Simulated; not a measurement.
DFT, PBE, plane waves, the program's default PAW files: PbCO3 (from the phase in space group 14, mp-1105697) (C4O12Pb4), 20 atoms. Basis and mesh were picked for this test and aren't claimed converged.

```yaml
cell: 5.26, 8.57, 6.28 Å; 90, 90.1, 90°
task: single point
k mesh: 4×4×4
hamiltonian.xc: pbe
kind_of_files: paw
scf.occupations.method: fermi_dirac
scf.occupations.width: 0.05 eV
output.forces: true
binding of workers (--pin): off
k-point pools (--kpoint-pools): 1
memory maximum (--max-ram): 8GiB
accuracy: medium (default)
basis.precision: auto (default)
basis.xc_grid: 2 (default)
scf.mixing.algorithm: auto (default)
scf.mixing.preconditioner: auto (default)
scf.convergence.dr2_threshold: 2.83008e-07 (default)
scf.lower_state_search: light (default)
k-points after symmetry: 30
bands_at_the_start: 92
electrons: 144
plane waves at Γ: 5545
cutoff (eV): 420
FFT grid: 36×60×45
symmetry_operations: 4
```

One run each.

All on 4 threads. Base settings, kept where nothing else is said: scf.eigensolver.kind = auto (default), scf.eigensolver.mixed_precision = false (default), scf.eigensolver.cushion = auto (default), scf.eigensolver.full_accuracy = false (default), scf.algorithm = auto (default) (scf.eigensolver.max_subspace_factor, scf.eigensolver.real_solve not set). The settings tried:
- scf.eigensolver.kind = davidson, scf.eigensolver.cushion = true
- scf.eigensolver.kind = davidson
- scf.eigensolver.full_accuracy = true
- scf.algorithm = density_mixing
- scf.eigensolver.real_solve = false
- scf.eigensolver.mixed_precision = true
- scf.algorithm = direct_min
- scf.eigensolver.kind = davidson, scf.eigensolver.max_subspace_factor = 2
- scf.eigensolver.kind = davidson, scf.eigensolver.mixed_precision = true
- scf.eigensolver.kind = davidson, scf.eigensolver.max_subspace_factor = 6
- the base settings

Predict which of these converge in the fewest applications of H to a band.

Fewest applications of H to a band, with those close behind: scf.eigensolver.real_solve = false (44206); the base settings (44553); scf.algorithm = density_mixing (44553). Most among those that reach the base run's result: scf.algorithm = direct_min (123205). All converged.

```json
[
 {"setting": "scf.eigensolver.real_solve = false", "applications of H to a band": "44206", "SCF iterations (all cycles of the run, searches included)": "7", "end": "converged"},
 {"setting": "the base settings", "applications of H to a band": "44553", "SCF iterations (all cycles of the run, searches included)": "7", "end": "converged"},
 {"setting": "scf.algorithm = density_mixing", "applications of H to a band": "44553", "SCF iterations (all cycles of the run, searches included)": "7", "end": "converged"},
 {"setting": "scf.eigensolver.kind = davidson, scf.eigensolver.max_subspace_factor = 6", "applications of H to a band": "61238", "SCF iterations (all cycles of the run, searches included)": "7", "end": "converged"},
 {"setting": "scf.eigensolver.kind = davidson, scf.eigensolver.mixed_precision = true", "applications of H to a band": "62070", "SCF iterations (all cycles of the run, searches included)": "7", "end": "converged"},
 {"setting": "scf.eigensolver.mixed_precision = true", "applications of H to a band": "62070", "SCF iterations (all cycles of the run, searches included)": "7", "end": "converged"},
 {"setting": "scf.eigensolver.kind = davidson", "applications of H to a band": "62452", "SCF iterations (all cycles of the run, searches included)": "7", "end": "converged"},
 {"setting": "scf.eigensolver.kind = davidson, scf.eigensolver.cushion = true", "applications of H to a band": "66641", "SCF iterations (all cycles of the run, searches included)": "7", "end": "converged"},
 {"setting": "scf.eigensolver.kind = davidson, scf.eigensolver.max_subspace_factor = 2", "applications of H to a band": "86419", "SCF iterations (all cycles of the run, searches included)": "9", "end": "converged"},
 {"setting": "scf.eigensolver.full_accuracy = true", "applications of H to a band": "100972", "SCF iterations (all cycles of the run, searches included)": "7", "end": "converged"},
 {"setting": "scf.algorithm = direct_min", "applications of H to a band": "123205", "SCF iterations (all cycles of the run, searches included)": "6", "end": "converged"}
]
```

An iteration's cost differs between solvers, so these counts don't give the time.

Keys are those of the program.
